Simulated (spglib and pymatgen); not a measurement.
LaAlAu: one structure

```cif
data_Al4Au4La4
_chemical_formula_sum 'La4 Al4 Au4'
_space_group_name_H-M_alt 'Pnma'
_space_group_IT_number 62
_space_group_name_Hall '-P 2ac 2n'
_cell_length_a 7.78029
_cell_length_b 4.69567
_cell_length_c 7.54780
_cell_angle_alpha 90.000
_cell_angle_beta 90.000
_cell_angle_gamma 90.000
loop_
_atom_site_label
_atom_site_type_symbol
_atom_site_symmetry_multiplicity
_atom_site_Wyckoff_symbol
_atom_site_fract_x
_atom_site_fract_y
_atom_site_fract_z
_atom_site_occupancy
La1 La 4 c 0.01586 0.25000 0.31444 1
Al1 Al 4 c 0.17147 0.25000 0.91440 1
Au1 Au 4 c 0.18667 0.75000 0.09260 1
```

Q: Which lines does a powder of this crystal give with Cu Kα radiation (λ = 1.54184 Å)?

A: Simulated powder pattern, Cu Kα, λ = 1.54184 Å (kinematic, ideal powder, no thermal factors, no anomalous dispersion; the 30 strongest lines at most, above 1 %, up to 2θ = 90°):

| 2θ (°) | d (Å) | I/Imax (%) | hkl |
|---|---|---|---|
| 25.10 | 3.548 | 83 | (111) |
| 25.76 | 3.458 | 17 | (201) |
| 26.25 | 3.396 | 37 | (102) |
| 29.83 | 2.996 | 12 | (210) |
| 32.15 | 2.784 | 100 | (211) |
| 32.54 | 2.752 | 74 | (112) |
| 33.07 | 2.709 | 26 | (202) |
| 36.64 | 2.453 | 44 | (301) |
| 37.57 | 2.394 | 9.6 | (103) |
| 38.34 | 2.348 | 48 | (020) |
| 40.68 | 2.218 | 46 | (013) |
| 46.69 | 1.945 | 8.9 | (312) |
| 47.06 | 1.931 | 16 | (122) |
| 47.17 | 1.927 | 9.5 | (213) |
| 50.54 | 1.806 | 7.8 | (303) |
| 50.81 | 1.797 | 17 | (410) |
| 51.51 | 1.774 | 15 | (222) |
| 52.33 | 1.748 | 8.7 | (411) |
| 54.07 | 1.696 | 29 | (321) |
| 60.13 | 1.539 | 7.3 | (403) |
| 61.68 | 1.504 | 7.3 | (131) |
| 62.69 | 1.482 | 7.4 | (105) |
| 64.18 | 1.451 | 27 | (314) |
| 65.45 | 1.426 | 13 | (231) |
| 65.69 | 1.421 | 9.7 | (132) |
| 68.18 | 1.375 | 20 | (512) |
| 70.91 | 1.329 | 9.0 | (033) |
| 73.60 | 1.287 | 8.3 | (423) |
| 75.93 | 1.253 | 8.6 | (125) |
| 89.76 | 1.093 | 11 | (334) |

Coordinates from mp-1101778 of the Materials Project (computed, not measured). Analysis: spglib and pymatgen, 0.01 Å.
